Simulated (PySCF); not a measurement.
Gas-phase reaction: Si2O(OH)6 + 4 SiH ⇌ 5 H2SiO + SiO2

Method: PySCF energies plus ideal-gas RRHO corrections (1 bar). † marks an energy on the PBE0/def2-TZVP geometry and frequencies; other levels use their own. MP2 freezes the core. 6-31G* has spherical d functions here. Open shells (unrestricted): SiH (multiplicity 2, electronic degeneracy 4); the rest are closed-shell singlets. Spin-orbit splitting is ignored; it lowers the true energy and changes the entropy of SiH. B3LYP is the form with VWN-RPA correlation. No R ln 2 is added for the mirror-image form of Si2O(OH)6. Si2O(OH)6, H2SiO: computed as isolated molecules; such fragments, hydroxides, amides, oligomers or adducts are transient or little studied in the gas. MP2 isn't extrapolated to the basis-set limit; its ΔH°(298 K) is 181.6 kJ in def2-SVP and 110.8 kJ in def2-TZVPP. The harmonic model lacks anharmonicity and excited electronic states, which grow with temperature; levels with a mode under 35 cm⁻¹ are left out. Internal rotation in Si2O(OH)6 is treated as a harmonic vibration of one conformer, which makes the entropy rough.

ΔH° and ΔS° at 298 K: B3LYP/6-31G* 160 kJ, 172 J/K; BLYP/def2-TZVP† 2 kJ, 161 J/K; HF/6-31G* 571 kJ, 160 J/K; MP2/def2-SVP† 182 kJ, 161 J/K; PBE/def2-SVP 143 kJ, 174 J/K; PBE0/def2-TZVP 235 kJ, 161 J/K.

Task: With the heat capacities included, give log10 K (1 bar) at 500, 800, 1400, 1800, 2500 K from B3LYP/6-31G*, BLYP/def2-TZVP†, HF/6-31G*, MP2/def2-SVP†, PBE/def2-SVP, PBE0/def2-TZVP.

Result: 
```json
[
 {"T (K)": "500", "B3LYP/6-31G*": "-8.0", "BLYP/def2-TZVP†": "7.9", "HF/6-31G*": "-51.7", "MP2/def2-SVP†": "-10.9", "PBE/def2-SVP": "-6.2", "PBE0/def2-TZVP": "-16.4"},
 {"T (K)": "800", "B3LYP/6-31G*": "-2.4", "BLYP/def2-TZVP†": "7.3", "HF/6-31G*": "-30.0", "MP2/def2-SVP†": "-4.4", "PBE/def2-SVP": "-1.1", "PBE0/def2-TZVP": "-7.9"},
 {"T (K)": "1400", "B3LYP/6-31G*": "1.3", "BLYP/def2-TZVP†": "6.6", "HF/6-31G*": "-15.0", "MP2/def2-SVP†": "-0.1", "PBE/def2-SVP": "2.1", "PBE0/def2-TZVP": "-2.1"},
 {"T (K)": "1800", "B3LYP/6-31G*": "2.3", "BLYP/def2-TZVP†": "6.3", "HF/6-31G*": "-10.6", "MP2/def2-SVP†": "1.1", "PBE/def2-SVP": "3.0", "PBE0/def2-TZVP": "-0.5"},
 {"T (K)": "2500", "B3LYP/6-31G*": "3.2", "BLYP/def2-TZVP†": "5.9", "HF/6-31G*": "-6.4", "MP2/def2-SVP†": "2.2", "PBE/def2-SVP": "3.8", "PBE0/def2-TZVP": "1.0"}
]
```
